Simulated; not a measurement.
# Worked example: self-consistent single point of Hf2Al3Au (P1, 6 atoms in the cell) in the unnamed code

Computed with LDA (PW92), PAW files made with PBE (plane waves; the unnamed code).

The input file:

Input for the unnamed code:
```yaml
crystal:
  lattice:
    - [2.647120, 1.528315, 4.243900]
    - [-2.647120, 1.528315, 4.243900]
    - [0.000000, -3.056631, 4.243900]
  atoms:
    - { symbol: Hf, position: [0.361675, 0.377377, 0.389652] }
    - { symbol: Hf, position: [0.626956, 0.603088, 0.617627] }
    - { symbol: Al, position: [0.502835, 0.006545, 0.000271] }
    - { symbol: Al, position: [0.013561, 0.504659, -0.009118] }
    - { symbol: Al, position: [-0.005322, 0.019924, 0.487975] }
    - { symbol: Au, position: [0.000295, -0.011592, 0.013593] }
kpoints:
  mp_grid: { grid: [4, 4, 4] }
hamiltonian:
  xc: lda
  pseudopotentials: { paw: { folder: ./paw }, kind: paw }
scf:
  occupations: { method: fermi_dirac, width: 0.0073 Ry }
output:
  forces: true
  eigenvalues: true
  stress: true
```

Log, with long lists cut:

```
WARN basis.ecutwfc = 420 eV, the default
Pseudopotentials: kind: paw
Pseudopotential: Hf, paw, valence charge 26
Pseudopotential: Al, paw, valence charge 3
Pseudopotential: Au, paw, valence charge 19
Crystal: 6 atoms, lattice volume = 103.016 Å³
Basis set: ecut = 420 eV, 2037 PW (Γ)
Bands: 48, of which v1, the nominal top of the filled ones, is band 40 counted from 1 (39 counted from 0)
Symmetry: 1 space group operations
Space group: P1 (ITA 1), of the structure as read, at distance tolerance 4.7e-5 Å
k-points: 36 of 64 (time reversal used)
PAW frozen core: Hf, regenerated for the run's functional, and the local potential with it
PAW frozen core: Al, regenerated for the run's functional, and the local potential with it
PAW frozen core: Au, regenerated for the run's functional, and the local potential with it
Initial density: superposition of atomic densities (chi_scale 0.1, normalization cell, long waves kept (reshape's long-wave potential 0.00 eV rms))
Initial wavefunctions: pseudopotential atomic-orbital guess
Eigensolver: davidson
Functional: x = slater, c = lda
SCF iter   1: F=—  HF=-45402.082917 eV  |F-HF|=—  |Δ(HF+E_count)|=         —  Δρ=3.88e-1  dr2=3.89e2  ethr=3.10e-3  ⟨swp⟩=6.4  Hψ=6063  notcnv=0
all-band conjugate gradients solve this SCF's bands
preconditioner: auto → Kerker (q_TF=auto, 2.616 Å⁻¹)
SCF iter   2: F=—  HF=-45368.876443 eV  |F-HF|=—  |Δ(HF+E_count)|=    3.32e1  Δρ=1.20e-1  dr2=4.13e1  ethr=3.10e-3  ⟨swp⟩=4.1  Hψ=4611  notcnv=0
SCF iter   3: F=—  HF=-45364.409358 eV  |F-HF|=—  |Δ(HF+E_count)|=    4.47e0  Δρ=4.00e-2  dr2=5.68e0  ethr=3.10e-3  ⟨swp⟩=3.4  Hψ=4000  notcnv=0  defer=1
SCF iter   4: F=—  HF=-45363.488144 eV  |F-HF|=—  |Δ(HF+E_count)|=   9.21e-1  Δρ=1.61e-2  dr2=3.58e-1  ethr=3.10e-3  ⟨swp⟩=3.9  Hψ=3654  notcnv=0  defer=16
SCF iter   5: F=—  HF=-45363.318474 eV  |F-HF|=—  |Δ(HF+E_count)|=   1.70e-1  Δρ=5.81e-3  dr2=7.66e-2  ethr=4.48e-4  ⟨swp⟩=2.1  Hψ=3579  notcnv=0  defer=18
SCF iter   6: F=—  HF=-45363.297955 eV  |F-HF|=—  |Δ(HF+E_count)|=   2.05e-2  Δρ=4.80e-3  dr2=7.60e-2  ethr=9.58e-5  ⟨swp⟩=2.0  Hψ=2250  notcnv=0  defer=18
SCF iter   7: F=—  HF=-45363.279022 eV  |F-HF|=—  |Δ(HF+E_count)|=   1.89e-2  Δρ=1.27e-3  dr2=5.12e-3  ethr=9.50e-5  ⟨swp⟩=2.0  Hψ=2156  notcnv=0  defer=18
SCF iter   8: F=—  HF=-45363.278213 eV  |F-HF|=—  |Δ(HF+E_count)|=   8.08e-4  Δρ=6.46e-4  dr2=1.31e-3  ethr=6.40e-6  ⟨swp⟩=2.4  Hψ=3091  notcnv=0  defer=18
SCF iter   9: F=—  HF=-45363.277898 eV  |F-HF|=—  |Δ(HF+E_count)|=   3.15e-4  Δρ=3.27e-4  dr2=3.21e-4  ethr=1.63e-6  ⟨swp⟩=2.0  Hψ=2619  notcnv=0  defer=18
SCF iter  10: F=—  HF=-45363.277790 eV  |F-HF|=—  |Δ(HF+E_count)|=   1.09e-4  Δρ=7.10e-5  dr2=5.59e-6  ethr=4.02e-7  ⟨swp⟩=2.0  Hψ=2726  notcnv=0  defer=18
SCF iter  11: F=—  HF=-45363.277775 eV  |F-HF|=—  |Δ(HF+E_count)|=   1.50e-5  Δρ=2.48e-5  dr2=7.07e-7  ethr=6.99e-9  ⟨swp⟩=2.1  Hψ=3204  notcnv=0  defer=18
SCF iter  12: F=-45363.277774 eV  HF=-45363.277774 eV  |F-HF|=2.50e-8  |Δ(HF+E_count)|=   2.98e-7  Δρ=5.69e-6  dr2=3.91e-8  ethr=1.25e-10  ⟨swp⟩=10.9  Hψ=9184  notcnv=0
SCF 1 converged in 12 iterations: F = -45363.277774 eV  dr2 = 3.91e-8
SCF converged after 12 iterations
Free energy (F): -45363.277774 eV
Harris-Foulkes:  -45363.277774 eV  (|F-HF|=2.50e-8)
Internal energy: -45363.144076 eV  (E = F + TS)
E sigma→0 (E₀):  -45363.210925 eV
Entropy (-TS):   -0.133699 eV (-22.283 meV/atom)
Fermi energy:    14.811193 eV
--- Per-component energies (eV) ---
  E_band       = -437.847404
  E_kinetic    = 1465.739151
  E_local      = -17624.735613  (includes V_loc(G=0)·N_el)
  E_nonlocal   = 277.737819
  E_hartree    = 8422.394023
  E_xc         = -858.336450
  E_vxc        = -864.027545  (∫ρ·V_xc dr)
  E_paw        = -25687.494051  (= ΣΔE_a)
  E_vpaw       = -537.344012  (= ΣTr[D̂ρ^β])
  E_aug_tail   = 0.001702  (compensation charges beyond the density's cutoff)
  E_ewald      = -11364.054728
  E_core_change = 5.604072  (= ΣΔE_core)
  E_smearing   = -0.133699  (= −TS)
  E_closure    = -0.000000  (closes the sum)
  Σ components = -45363.277774   (vs F -45363.277774, Δ=0.00e0)
--- Forces (eV/Å), atoms counted from 1 ---
  atom   1  Hf     0.36471102     0.36870483    -0.06606450
  atom   2  Hf    -0.54762224     0.00712433     0.65798450
  atom   3  Al     0.19979655    -0.12210569    -0.29225489
  atom   4  Al    -0.21748795    -0.05698525    -0.41945718
  atom   5  Al     0.35270667    -0.59972135     0.05238353
  atom   6  Au    -0.15209737     0.40296623     0.06739844
  max |Σ_I F_I| component: 1.69e-5 eV/Å
--- Stress (GPa, compression-positive) ---
       -4.064690      -0.156421      -0.405970
       -0.156421      -3.952564       0.040343
       -0.405970       0.040343      -3.961713
  P = ⅓ Tr σ = -3.9930 GPa (-39.930 kbar)
  The stress holds the Pulay correction. Without it, at fixed plane waves, as pw.x and ABINIT print it: P = -4.0246 GPa
--- Band table (eV; the first three rows and the last of 36) ---
  k-point 0: bands = ["-92.2037", "-46.9882", "-46.9508", "-43.5044", "-43.3469", "-43.3379", "-15.7358", "-15.7062", "-15.6805", "-15.5831", "-15.5361", "-15.4022", "2.9949", "2.9974", "3.0095", "3.0115", "3.0147", "3.0178", "3.0192", "3.0249", [...]
  k-point 1: bands = ["-92.2037", "-46.9860", "-46.9531", "-43.5045", "-43.3468", "-43.3379", "-15.7429", "-15.7102", "-15.6882", "-15.5726", "-15.5356", "-15.3970", "2.9958", "2.9973", "3.0088", "3.0120", "3.0160", "3.0191", "3.0201", "3.0263", [...]
  k-point 2: bands = ["-92.2037", "-46.9834", "-46.9557", "-43.5045", "-43.3468", "-43.3379", "-15.7497", "-15.7122", "-15.6997", "-15.5582", "-15.5373", "-15.3920", "2.9970", "2.9979", "3.0084", "3.0116", "3.0162", "3.0187", "3.0238", "3.0259", [...]
  k-point 35: bands = ["-92.2037", "-46.9743", "-46.9647", "-43.5047", "-43.3470", "-43.3380", "-15.7518", "-15.7184", "-15.7092", "-15.5488", "-15.4929", "-15.4284", "2.9939", "2.9983", "3.0131", "3.0147", "3.0182", "3.0188", "3.0223", "3.0282", [...]
```

The run converged in 12 iterations.

The starting cell comes from a database of computed structures (which also holds hypothetical and non-ambient phases and stackings), without a prior relaxation at this level. Its atoms were displaced at random from the sites of space group no. 166. Spin-orbit coupling is off. With a pressure of about -4 GPa the cell is away from its equilibrium volume at this level. The unnamed code's pressure includes its estimate of the finite-basis (Pulay) stress.

Cost on one core of a shared machine: roughly 40 s.
